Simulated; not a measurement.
# 2H-HfI2 monolayer in a perpendicular field

Wanted: the out-of-plane response of the 2H-HfI2 monolayer. A positive field points along +c.

Calculated with an electronic-structure code; plane-wave DFT, PBE-D3(BJ), built-in PAW, in the first sound run; inputs show where later runs differ.

Most raw output is cut from this account.

### 1. The starting structure

The cell holds 3 atoms: 2 I and 1 Hf. Cell: a = 4.049 Å, b = 4.049 Å, c = 38.988 Å, α = 90.0°, β = 90.0°, γ = 120.0°. Vacuum lies along c.

### 2. Relaxation

The starting cell is a guess, so the in-plane lattice and the atoms are relaxed first, with the slab cut off from its images along the normal.

Input file input.yaml:

```yaml
crystal:
  lattice:
    - [4.0491, 0.0, 0.0]
    - [-2.02455, 3.5066234625, 0.0]
    - [0.0, 0.0, 38.9875736865]
  atoms:
    - { symbol: I, position: [0.3333333333, 0.6666666667, 0.4488609663] }
    - { symbol: Hf, position: [0.0, 0.0, 0.5] }
    - { symbol: I, position: [0.3333333333, 0.6666666667, 0.5511390337] }
  periodic: [true, true, false]
kpoints:
  mp_grid: { grid: [12, 12, 1] }
hamiltonian:
  xc: pbe
  dispersion: d3bj
scf:
  occupations: { method: fermi_dirac, width: 0.05 }
  convergence: { dr2_threshold: 1.0e-09 }
relax:
  f_tol: 0.004
  max_steps: 90
  cell: {}
output:
  write_potential: true
  write_density: true
  volumetric_format: npy
```

On the command line:

```sh
dft run input.yaml --threads 4 --pin off --max-ram 6144MiB --backend cpu --events-out ev --progress --plain --runs-dir out
```

It took 61 s on 4 threads of Arm Neoverse V1, shared host; peak memory 1 GiB.

Relaxation path:

```
step  energy less that of the first step (eV)  largest force component (eV/Å)  volume (Å³)
   1                                   0.0000                          0.9760       553.57
   2                                  -0.4700                          0.5716       500.89
   3                                  -0.5807                          0.0034       463.78
   4                                  -0.5813                          0.0168       468.00
   5                                  -0.5814                          0.0021       467.14
  6*                                  -0.5795                          0.0016       467.14
```

Relaxation steps marked * repeat the geometry before them on a plane-wave basis chosen anew for their cell, so energy and pressure can jump there.

Forces are held to the 12 operations that the run works with; a distortion that breaks them can't arise in this run.

```
cell as run  before  after  change
      a (Å)   4.049  3.720  -8.1 %
      b (Å)   4.049  3.720  -8.1 %
```

The atoms that moved most (Å, along periodic axes as changes of fractional coordinates times the final cell, across vacuum about the mean position):

```
atom     dx     dy      dz  length
  I3  0.000  0.000  -0.042   0.042
  I1  0.000  0.000   0.042   0.042
```

Final coordinates:

```xyz
3
Lattice="3.7196 0.0000 0.0000 -1.8598 3.2213 0.0000 0.0000 0.0000 38.9876" Properties=species:S:1:pos:R:3
I     0.0000    2.1475   17.5422
Hf    0.0000    0.0000   19.4938
I     0.0000    2.1475   21.4454
```

The lattice constant a goes from 4.049 to 3.720 Å.

### 3. Atoms held, field 0, start network

A sawtooth potential applies the field, turning back in the middle of the vacuum. With the dipole correction the typed value is the field outside the slab. The induced dipole is small, so the SCF threshold is tight.

The cell differs from the one that the last finished run ended in (c 38.988 → 21.903 Å).

Input file input.yaml:

```yaml
crystal:
  lattice:
    - [3.7196088426, 0.0, 0.0]
    - [-1.8598044213, 3.2212757498, 0.0]
    - [0.0, 0.0, 21.9032583219]
  atoms:
    - { symbol: I, position: [0.3333333333, 0.6666666667, 0.41089777] }
    - { symbol: Hf, position: [0.0, 0.0, 0.5] }
    - { symbol: I, position: [0.3333333333, 0.6666666667, 0.58910223] }
kpoints:
  mp_grid: { grid: [12, 12, 1] }
  band_path:
    path: [[0, 0, 0], [0.5, 0, 0], [0.33333333, 0.33333333, 0], [0, 0, 0]]
    npoints: 16
hamiltonian:
  xc: pbe
  dispersion: d3bj
scf:
  occupations: { method: fermi_dirac, width: 0.05 }
  convergence: { dr2_threshold: 1.0e-10 }
efield:
  axis: 3
  dipole_correction: true
  ramp_position: 0.97
  ramp_width: 0.06
  amplitude: 0
output:
  dos: { projected: true, e_range: [-6, 5] }
  bader: true
  write_potential: true
  write_density: true
  volumetric_format: npy
  elf: true
```

It took 15 s on 4 threads; peak memory 0.69 GiB; 57 s of CPU time.

This step gave:

* dipole along the normal: 5.78e-7 e·Å
* gap along the path: 0.7443 eV
* smallest direct gap along the path: 1.441 eV
* ionisation energy, upper face: 3.202 eV
* electron affinity, upper face: 2.457 eV
* gap, the smaller of path and mesh: 0.7443 eV

Running mean over a fixed 2.8 Å (it still follows the layers) of the planar mean; the ramp of the sawtooth is left out. The electron's electrostatic potential energy less the Fermi level by z:

```
z (Å)  electron's electrostatic potential energy less the Fermi level (eV)
    3                                                                 2.87
    4                                                                 2.86
    5                                                                 2.86
    6                                                                 2.79
    7                                                                 1.66
    8                                                                -1.12
    9                                                                -4.04
   10                                                                -6.87
   11                                                                -7.18
   12                                                                -6.73
   13                                                                -3.72
   14                                                               -0.830
   15                                                                 1.90
   16                                                                 2.81
   17                                                                 2.86
   18                                                                 2.86
```

The density of states has structure finer than the step of the table below, so its rows give means over 0.25 eV, whole bins alone (the curve runs from -6 to 2.05 eV). Peaks (eV: height): -5.640: 5.60, -4.810: 6.57, -4.540: 7.64, -4.480: 9.57, -1.040: 7.28, 1.220: 6.47, 1.550: 7.09.

Table of density of states by energy, zero at the Fermi level of the run, which the smearing sets inside the gap; means over each step:

```
energy (eV)  density of states (states/eV a cell)
      -5.75                                  4.26
      -5.50                                  2.44
      -5.25                                  1.95
      -5.00                                  2.32
      -4.75                                  3.44
      -4.50                                  6.00
      -4.25                                  3.50
      -4.00                                  2.74
      -3.75                                  2.94
      -3.50                                  2.43
      -3.25                                  1.16
      -3.00                                 0.343
      -2.75                                     0
      -2.50                                     0
      -2.25                                     0
      -2.00                                     0
      -1.75                                     0
      -1.50                                  1.21
      -1.25                                  2.22
      -1.00                                  2.95
      -0.75                                 0.708
      -0.50                                 0.400
      -0.25                               0.00925
       0.00                                     0
       0.25                                     0
       0.50                                  2.32
       0.75                                  1.62
       1.00                                  1.93
       1.25                                  4.77
       1.50                                  5.86
       1.75                                  3.62
```

Projected DOS per atom over height of the atomic layer and energy from the Fermi level. Layers: I Hf I from below.

Ten even steps from '0' (0.00 states/eV) to '9' (3.73 states/eV), each cell a mean:
```
040
191
171
020
020
000
000
010
060
030
000
000
000
000
101
313
303
515
414
202
202
414
```
Columns: height of the atomic layer (Å) from 9 to 12.9; rows upwards: energy from the Fermi level (eV) from -5.96 to 2.05.

Electronic bands along the path, in eV, zero at the Fermi level of the run, which the smearing sets inside the gap:

```
  point  band 27  band 28  band 29  band 30  band 31  band 32  band 33  band 34
      Γ    -3.31    -2.93    -2.93    -1.06     1.04     1.04     1.30     1.30
halfway    -4.47    -3.74    -3.44    -1.21     0.60     1.36     1.41     2.08
      M    -4.49    -4.32    -3.65    -1.58     1.14     1.72     2.43     2.50
halfway    -4.96    -4.81    -4.47    -0.97     1.62     1.64     2.26     2.43
      K    -5.58    -5.48    -4.49    -0.34     1.29     1.36     2.23     2.41
halfway    -4.74    -3.98    -3.94    -1.04     0.44     1.44     1.73     2.24
      Γ    -3.31    -2.93    -2.93    -1.06     1.04     1.04     1.30     1.30
```

Electrostatic potential energy in the ca plane at fractional y = 0.667, with atoms of I within 0.2 Å of it. With pseudopotentials it is smooth inside the atoms' cores, unlike the true potential.

Ten even steps from '0' (-17 eV) to '9' (5 eV), each cell a mean:
```
99999999999999999998887654578888999999999999
99999999999999999999987643578899999999999999
99999999999999999988887655678888899999999999
99999999999999999753357776776434689999999999
99999999999999998400004788862000269999999999
99999999999999997118711788840485048999999999
99999999999999996049931688840798038999999999
99999999999999997116602788850374048999999999
99999999999999998500015788773000279999999999
99999999999999999864567766777545789999999999
```
Columns run along c (16.0 Å, from fractional 0.09 to 0.82 of the cell; values clipped at the 3rd and 97th percentile), rows up along a (3.7 Å). Atoms in or near the plane, at fractional coordinates: I at (0.41, 0.33), I at (0.59, 0.33).

ELF in the ca plane at fractional y = 0.667, with atoms of I within 0.2 Å of it. It is the smooth field of the valence electrons, not physical close to the nuclei.

Ten even steps from '0' (0.00) to '9' (0.80), each cell a mean:
```
00000000000000001234432122113444321000000000
00000000000000000011211123111221100000000000
00000000000000012455652122114565431000000000
00000000000000257888886311247888886310000000
00000000000002479986678521378767899631000000
00000000000013699863357621476434799842000000
00000000000013699853346621476343799852000000
00000000000013689863367621477435899741000000
00000000000001479987778521378777898631000000
00000000000000146888886211247888875310000000
```
Columns run along c (16.0 Å, from fractional 0.09 to 0.82 of the cell), rows up along a (3.7 Å). Atoms in or near the plane, at fractional coordinates: I at (0.41, 0.33), I at (0.59, 0.33).

Valence density in the ca plane at fractional y = 0.667, with atoms of I within 0.2 Å of it. It is the smooth field of the valence electrons, not physical close to the nuclei.

Ten steps, logarithmic in the rise over the least value, from '0' (0 e/Å³) to '9' (17 e/Å³), each cell a mean:
```
00000000000000000011111122211111000000000000
00000000000000000001111122211110000000000000
00000000000000000011111122111111100000000000
00000000000000000123322111112232210000000000
00000000000000001245542111123465321000000000
00000000000000002369863211124798521000000000
00000000000000002479973211125899531000000000
00000000000000002368853211124787421000000000
00000000000000001234432111123454320000000000
00000000000000000122222111112222110000000000
```
Columns run along c (16.0 Å, from fractional 0.09 to 0.82 of the cell), rows up along a (3.7 Å). Atoms in or near the plane, at fractional coordinates: I at (0.41, 0.33), I at (0.59, 0.33).

The gap is 0.74 eV, with the valence edge 3.20 eV and the conduction edge 2.46 eV under the upper vacuum level. Spin-orbit coupling, left out in this run, matters for the bands of elements this heavy.

### 4. Atoms held, field 0.1 V/Å

input.yaml, as its differences from that of step 3:

```diff
@@ -23,8 +23,6 @@
   dipole_correction: true
-  ramp_position: 0.97
-  ramp_width: 0.06
-  amplitude: 0
+  ramp_position: 0.9585
+  ramp_width: 0.0831
+  amplitude: 0.1
 output:
-  dos: { projected: true, e_range: [-6, 5] }
-  bader: true
   write_potential: true
@@ -32,2 +30 @@
   volumetric_format: npy
-  elf: true
```

The job ended after 12 s (4 threads; peak memory 0.62 GiB).

The dipole is 0.0416 e·Å, and the gap 0.744 eV.

### 5. Single point, field -0.1 V/Å

input.yaml, as its differences from that of step 4:

```diff
@@ -25,3 +25,3 @@
   ramp_width: 0.0831
-  amplitude: 0.1
+  amplitude: -0.1
 output:
```

Wall time 12 s (4 threads); peak memory 0.62 GiB; 45 s of CPU time.

The dipole is -0.0416 e·Å, and the gap 0.744 eV.

### 6. Single point, field 0.5 V/Å

input.yaml, as its differences from that of step 5:

```diff
@@ -23,5 +23,5 @@
   dipole_correction: true
-  ramp_position: 0.9585
-  ramp_width: 0.0831
-  amplitude: -0.1
+  ramp_position: 0.8839
+  ramp_width: 0.2322
+  amplitude: 0.5
 output:
```

Elapsed: 12 s, on 4 threads; peak memory 0.62 GiB; 45 s of CPU time.

The dipole is 0.209 e·Å, and the gap 0.727 eV.

### 7. Atoms held, field -0.3 V/Å

input.yaml, as its differences from that of step 6:

```diff
@@ -23,6 +23,8 @@
   dipole_correction: true
-  ramp_position: 0.8839
-  ramp_width: 0.2322
-  amplitude: 0.5
+  ramp_position: 0.9552
+  ramp_width: 0.0896
+  amplitude: -0.3
 output:
+  dos: { projected: true, e_range: [-6, 5] }
+  bader: true
   write_potential: true
@@ -30 +32,2 @@
   volumetric_format: npy
+  elf: true
```

Wall time 16 s (4 threads); peak memory 0.68 GiB.

The dipole is -0.125 e·Å, and the gap 0.739 eV.

### 8. Response, atoms held

This step: plane-wave DFT, PBE-D3(BJ), built-in PAW; response to a field along the normal, atoms held.

The dipoles give the slope, and the difference of two potentials shows where the field is screened.

Numbers from this step:

```
equivalent conductor thickness p/(ε₀AE) : 6.282 Å
distance between the outer atoms        : 3.903 Å
```

Table of dipole of the cell by applied field:

```
applied field (V/Å)  dipole of the cell (e·Å)
             -0.300                    -0.125
             -0.100                   -0.0416
              0.000                    5.8e-7
              0.100                    0.0416
              0.500                     0.209
```

Local field over the applied field, running mean. From the potentials at -0.1 and 0.1 V/Å; running mean over 2.5 Å. Table of local field over applied field by z:

```
z (Å)  local field over applied field
  4.5                           0.996
  5.0                           0.990
  5.5                           0.975
  6.0                           0.941
  6.5                           0.868
  7.0                           0.740
  7.5                           0.576
  8.0                           0.401
  8.5                           0.241
  9.0                           0.129
  9.5                          0.0804
 10.0                          0.0708
 10.5                          0.0816
 11.0                          0.0875
 11.5                          0.0789
 12.0                          0.0707
 12.5                          0.0860
 13.0                           0.145
 13.5                           0.269
 14.0                           0.435
 14.5                           0.609
 15.0                           0.769
 15.5                           0.887
 16.0                           0.950
 16.5                           0.979
 17.0                           0.991
 17.5                           0.996
```

Electrons, planar mean, per unit field. Table of induced electron density by z:

z (Å), induced electron density (e/Å³ per V/Å) and a bar from the least value:
```
      4.5    0.00002 ################
      5.0    0.00005 ################
      5.5    0.00012 ################
      6.0    0.00028 #################
      6.5    0.00068 ###################
      7.0    0.00153 ######################
      7.5    0.00290 #############################
      8.0    0.00317 ##############################
      8.5    0.00121 #####################
      9.0    0.00081 ###################
      9.5   -0.00004 ###############
     10.0   -0.00087 ###########
     10.5    0.00012 ################
     11.0   -0.00005 ###############
     11.5    0.00010 ################
     12.0    0.00081 ###################
     12.5    0.00002 ################
     13.0   -0.00108 ##########
     13.5   -0.00148 #########
     14.0   -0.00336 
     14.5   -0.00263 ###
     15.0   -0.00132 #########
     15.5   -0.00057 #############
     16.0   -0.00024 ##############
     16.5   -0.00010 ###############
     17.0   -0.00004 ###############
     17.5   -0.00002 ###############
```

The smaller of the gaps on the path and on the k-mesh, counted as 0 under 0.03 eV. The gap by applied field:

```
applied field (V/Å)  gap (eV)
             -0.300     0.739
             -0.100     0.744
              0.000     0.744
              0.100     0.744
              0.500     0.727
```

By hand: between -0.1 and 0.1 V/Å the dipole changes by 0.08319 e·Å, a slope of 0.4159 e·Å²/V. A perfect conductor of thickness t has p = ε₀AEt, so t = 180.95 × 0.4159 / 11.982 = 6.28 Å (e/ε₀ = 180.95 V·Å, A in Å²).

The induced dipole is that of a conductor 6.28 Å thick.

### 9. With spin-orbit coupling

This step: plane-wave DFT, PBE, fully relativistic PAW with spin-orbit coupling.

Heavy atoms split their bands by spin-orbit coupling, so this run uses fully relativistic files and two-component states.

input.yaml, the sections that differ from step 7:

```yaml
hamiltonian:
  xc: pbe
  pseudopotentials: { kind: paw_fr }
magnetization:
  noncollinear: true
  spin_orbit: true
scf:
  occupations: { method: fermi_dirac, width: 0.05 }
  convergence: { dr2_threshold: 1.0e-09 }
efield:
  axis: 3
  dipole_correction: true
  ramp_position: 0.97
  ramp_width: 0.06
  amplitude: 0
output:
  write_potential: true
  write_density: true
  volumetric_format: npy
# crystal, kpoints: as in step 7
```

Run time: 84 s. Hardware: 4 threads; peak memory 1.9 GiB; 5.5 min of CPU time.

This step gave:

```
dipole along the normal            : 5.13e-6 e·Å
gap along the path                 : 0.6211 eV
smallest direct gap along the path : 1.354 eV
ionisation energy, upper face      : 3.096 eV
electron affinity, upper face      : 2.475 eV
gap, the smaller of path and mesh  : 0.6211 eV
```

[end of part 1 of 2]

[Logs are printed without paths, hosts, clocks, repeated set-up lines and the standing remarks that a program may print on its own settings, such as how far it seeks lower states.]

[Hosts, paths, dates, database ids (printed as entryN), source tags and the programs' standing remarks are cut or masked in the printed files.]

[Maps of the electrostatic potential energy from the program leave out the sawtooth potential of an applied field or a dipole correction, so their vacuum need not be flat; planar profiles and work functions include it.]

[The density of states shown here was stored with 400 of the rows of the run's finer table, so its peaks can read low, often by over a quarter, or be missed, and its means over a window can be off by a tenth or more.]
